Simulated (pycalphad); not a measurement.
Source of the numbers: pycalphad with the COST 507 light-alloy database (1999); pressure 1 atm. These are 1990s assessments: newer ones move some temperatures and phases. Amounts are mole fractions of atoms. Diffusion is slow at the low end, where real alloys seldom reach equilibrium.

Q: Give the equilibrium state of Zn-0.1847Cu (wt.%) at 27 °C.

A: 
```
T = 300.00 K, P = 101325 Pa, N = 1 mol of atoms
G = -12553 J/mol, H = 4 J/mol, S = 41.85 J/(mol K)  (SER reference)
chemical potentials (J/mol): Zn -12491, Cu -44853
phase             fraction      x(Zn)      x(Cu)
HCP_ZN              0.9926     0.9992   0.000756
HCP_A3              0.0074     0.8451     0.1549
```

HCP_A3 is hcp; HCP_ZN is hcp (Zn). In Cu-Zn the hcp model also describes the ε phase near CuZn₄.
